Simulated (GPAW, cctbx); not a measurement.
# Bonding in TaSnO3 as X-rays see it

Question: by how much does bonding change the X-ray structure factors of TaSnO3, how firmly does DFT give the change, and what does a routine refinement make of it?

The structure was built from the perovskite structure type, with a starting volume within about 10 % of a database entry's, and then relaxed; it need not be the stable form. All numbers below are calculated.

## Step 1: Find the equilibrium geometry

The density hangs on the geometry, so cell and atoms are relaxed first, with the symmetry held. The cutoff is set higher than for the density because stress converges slowly with plane waves.

Settings: GPAW 26.7.0, PBE, 900 eV, 4×4×4 k-points, Fermi–Dirac width 0.05 eV, BFGS to 0.03 eV/Å.

```text
cell
1.0
     4.018945981    0.000000000    0.000000000
     0.000000000    4.018945981    0.000000000
     0.000000000    0.000000000    4.018945981
Sn Ta O
1 1 3
Direct
0.000000000 0.000000000 0.000000000
0.500000000 0.500000000 0.500000000
0.000000000 0.500000000 0.500000000
0.500000000 0.000000000 0.500000000
0.500000000 0.500000000 0.000000000
```

```console
$ OMP_NUM_THREADS=1 mpirun -n 4 gpaw python run.py > gpaw.log
```

```text
BFGS:    0      -39.148330        0.649034
BFGS:    1      -39.165051        0.552369
BFGS:    2      -39.210097        0.021707
cell  4.0693 4.0693 4.0693  90.00 90.00 90.00
volume 67.384 A^3, largest force 0.000 eV/A, largest stress 0.26 GPa
```

After 2 steps the volume has changed by +3.8 % and the energy by -0.062 eV; the largest stress left is 0.26 GPa. It took 21 s on 4 cores of Arm Neoverse V2 (shared host), peak memory 0.82 GiB.

Relaxed structure: Pm-3m (no. 221), a = 4.0693 Å, b = 4.0693 Å, c = 4.0693 Å, α = 90.00°, β = 90.00°, γ = 90.00°.

```
atom  mult.    x    y    z
 Ta1      1  1/2  1/2  1/2
 Sn1      1    0    0    0
  O1      3    0  1/2  1/2
```

## Step 2: The all-electron density

X-rays see the whole electron density, so the PAW density is rebuilt with its core regions. Subtracting spherical free atoms from the same code cancels the cores and leaves the deformation density Δρ, the part due to bonding.

Settings: PBE, 550 eV, 5×5×5 k-points, Fermi–Dirac width 0.05 eV; primitive cell of 5 atoms.

```console
$ OMP_NUM_THREADS=1 mpirun -n 4 gpaw python run.py > gpaw.log
```

```text
|iter:   1|       0s |  -43.791937 | -0.09 |       |
|iter:   2|       1s |  -42.182078 | -1.50 | -0.91 |
|iter:   3|       1s |  -38.605273 | -0.58 | -0.97 |
...
|iter:   7|       3s |  -38.548798c| -4.99 | -2.90 |
|iter:   8|       3s |  -38.548844c| -5.69 | -3.29 |
|iter:   9|       3s |  -38.548844c| -7.46c| -4.19c|
```

```text
grid (48, 48, 48)  electrons 147.000  moved by bonding 1.323 e
deformation density beyond 0.5 A of the nuclei: max 0.291, min -0.110 e/A^3
atom        x       y       z   Voronoi charge  moment
Ta1    0.5000  0.5000  0.5000      0.514       0.00
Sn2    0.0000  0.0000  0.0000      0.409       0.00
O 3    0.0000  0.5000  0.5000     -0.308       0.00
O 4    0.5000  0.0000  0.5000     -0.308       0.00
O 5    0.5000  0.5000  0.0000     -0.308       0.00
mean inner potential of superposed free atoms 21.116 V
total magnetic moment 0.000 muB
```

Deformation density in a plane through the shortest contact of the Ta atom at the origin, in 0.01 e/Å³ (clipped at ±99); x from -1.6 to 3.6 Å, y from 2.4 down to -2.4 Å:

```text
 -2  -1   4  11   .   .  14   5  -1  -2  -2  -2  -2   0   5  16
 -2   0   4   9   .   .   7   4   0  -2  -2  -2  -2   0   4   4
 -2  -1   3  11  22  23  14   4  -1  -2  -2  -2  -2   0   6  17
 -1  -2  -1   5  13  14   6  -1  -2  -1   0   0  -1  -2   0   8
  5   1  -6  -9  -7  -6  -9  -7  -1   5   4   5   4  -2  -7  -8
 18  11  -6  -7   .   .  -5  -8   8  18   .   9  17   5  -8  -3
 24  17  -4  -3   .   .  -1  -5  14  28   .   .  29  11  -6   0
 18  11  -6  -7   .   .  -5  -8   8  18   .   9  17   5  -8  -3
  5   1  -6  -9  -7  -6  -9  -7  -1   5   4   5   4  -2  -7  -8
 -1  -2  -1   5  13  14   6  -1  -2  -1   0   0  -1  -2   0   8
 -2  -1   3  11  22  23  14   4  -1  -2  -2  -2  -2   0   6  17
 -2   0   4   9   .   .   7   4   0  -2  -2  -2  -2   0   4   4
 -2  -1   4  11   .   .  14   5  -1  -2  -2  -2  -2   0   5  16
```

Atoms in or within 0.15 Å of the plane: Ta (0.0, 0.0), O (2.0, 0.0), O (0.0, 2.0), O (0.0, -2.0) Å. Dots mark points within about 0.45 Å of a nucleus; large values next to them are atomic features.

O gains most (-0.31 e) and Ta loses most (+0.51 e), as electronegativity suggests. Such charges fall far short of formal ones, since overlapping free atoms already put density on their neighbours. Along the shortest contact from the Ta atom at the map's origin, Ta–O at 2.03 Å, Δρ is +0.03 e/Å³ at the midpoint and highest, +0.29, 1.45 Å from Ta (points within 0.5 Å of a nucleus left out): little sits at the middle, as in a polar contact, whose build-up shifts to the more electronegative atom. At the midpoints of other shortest contacts it is -0.02 (Sn–O, 2.88 Å) and -0.03 (O–O, 2.88 Å) e/Å³. Point values carry grid noise of about 0.01 e/Å³. The run needed 9 iterations, 7.6 s.

## Step 3: From the density to structure factors

The Fourier components of Δρ, added to those of the free atoms, give the static X-ray structure factors; the Mott–Bethe relation turns them into the Fourier components V of the potential that fast electrons feel.

```text
static structure factors of the conventional cell: F in electrons, V (Mott-Bethe) in volts
   h  k  l      d  |F| table  |F| free   |F| DFT   change   |V| free  |V| DFT  change %
   0  1  0  4.0693    29.101    29.028    29.278    0.251     2.222    1.939    -12.7
   0  1  1  2.8774    99.291    99.301    98.863   -0.439     8.841    9.088      2.8
   1  1  1  2.3494     4.981     5.010     4.141   -0.869     2.256    1.930    -14.5
   0  2  0  2.0347   110.820   110.610   111.193    0.582    10.247   10.083     -1.6
   0  2  1  1.8198    24.855    24.729    24.818    0.089     1.413    1.393     -1.4
   1  2  1  1.6613    85.437    85.306    85.232   -0.075     5.574    5.588      0.3
   0  2  2  1.4387    94.693    94.578    94.684    0.106     7.381    7.366     -0.2
   1  2  2  1.3564    22.250    22.202    22.147   -0.054     1.101    1.108      0.6
   0  3  0  1.3564    22.250    22.202    22.491    0.290     1.101    1.065     -3.3
   0  3  1  1.2868    76.570    76.487    76.675    0.188     4.338    4.317     -0.5
   1  3  1  1.2269     9.496     9.431     9.530    0.100     1.068    1.078      1.0
   2  2  2  1.1747    84.281    84.265    84.233   -0.032     5.889    5.892      0.1
   0  3  2  1.1286    20.434    20.402    20.508    0.106     0.918    0.909     -1.0
   1  3  2  1.0876    70.043    70.000    70.029    0.030     3.620    3.618     -0.1
```

The largest X-ray change is -0.87 e on 111, 17.3 % of |F|. For electrons V goes as (Z − F)/g², and among components above 0.1 V the largest relative change is this: |V| of 111 moves by -14.5 % (2.26 to 1.93 V) against -17.3 % in |F|. The tabulated Hartree–Fock atoms differ from the free DFT atoms by up to 0.21 e, so the choice of reference atom matters too.

## Step 4: Which functional?

The same geometry is run with other functionals, to see whether the bonding signal is larger than the spread between approximations. Free atoms are LDA for LDA and PBE otherwise; meta-GGAs and hybrids keep PBE cores. Any other changed setting is in the row's label.

```csv
run,ΔF 111 (e),ΔF 020 (e),ΔF 011 (e),q(O) (e),moved (e),time
PBE,-0.869,+0.582,-0.439,-0.308,1.323,7.6 s
LDA,-0.822,+0.536,-0.433,-0.303,1.268,7.1 s
r2SCAN,-0.932,+0.660,-0.468,-0.330,1.458,35 s
```

At the base's settings ΔF(111) spans -0.932 to -0.822 e, a spread of 13 % of the PBE value; over the three listed reflections the spread is at most 21 %, so sign and size hold across the functionals. Times are from shared hosts.

## Step 5: Refining ordinary atoms against data with bonding

Routine crystallography fits spherical atoms. To see the bias, intensities are simulated from tabulated atoms plus the DFT change ΔF, so that bonding alone can misfit (2300 reflections of the full sphere, merged to the counts below, to 0.5 Å, 1.5 % proportional noise plus counting noise, assumed isotropic U as listed, Δρ smeared by the mean U) and refined with cctbx over different ranges.

```csv
range,data,R1,GooF,U Ta1 (true 0.0057),U Sn1 (true 0.0066),U O1 (true 0.0118),largest shift (Å),"Δρ max, min (e/Å³)"
all data,85,0.0027,1.66,0.0057,0.0066,0.0116,0.0000,"0.40, -0.15"
"low resolution, d > 0.84",23,0.0035,2.91,0.0058,0.0068,0.0113,0.0000,"0.29, -0.07"
"high order, d < 0.75",53,0.0019,0.91,0.0057,0.0066,0.0118,0.0000,"0.10, -0.18"
"occupancies free, d > 0.7",36,0.0022,1.56,0.0057,0.0066,0.0134,0.0000,"0.15, -0.12"
```

With all data GooF is 1.66, so the misfit of spherical atoms stands above the noise; the top residual peak lies 0.37 Å from O and 1.66 Å from Ta. No U is off by more than 3 s.u. at low resolution. Symmetry fixes every coordinate, so the shifts are zero by construction. With Ta1 held at 1 and the scale free, the other occupancies refine to Sn1 1.000(0.002) and O1 1.046(0.008), on sites that are all full: they absorb part of the misfit, and only ratios to the fixed site mean anything.

## Step 6: Answer

Bonding moves 1.32 e in the primitive cell of TaSnO3 and changes the structure factors of the conventional cell in the table above by at most 0.87 e (111, 17.3 %). The shortest bond, Ta–O, has Δρ = +0.03 e/Å³ at its midpoint, low for a shared bond; with the charge transfer this is a polar contact. At the base's settings ΔF(111) spans -0.932 to -0.822 e, a spread of 13 % of the PBE value; over the three listed reflections the spread is at most 21 %, so sign and size hold across the functionals. With all data GooF is 1.66, so the misfit of spherical atoms stands above the noise. Limits: static density, frozen cores, no spin–orbit coupling.

[Outputs are excerpts: Python notices, other lines and further rows are left out; steps that failed or that the build refused (PBEsol, TPSS) are not shown.]

[Logs are printed without paths, hosts, clocks, repeated set-up lines and the standing remarks that a program may print on its own settings, such as how far it seeks lower states.]
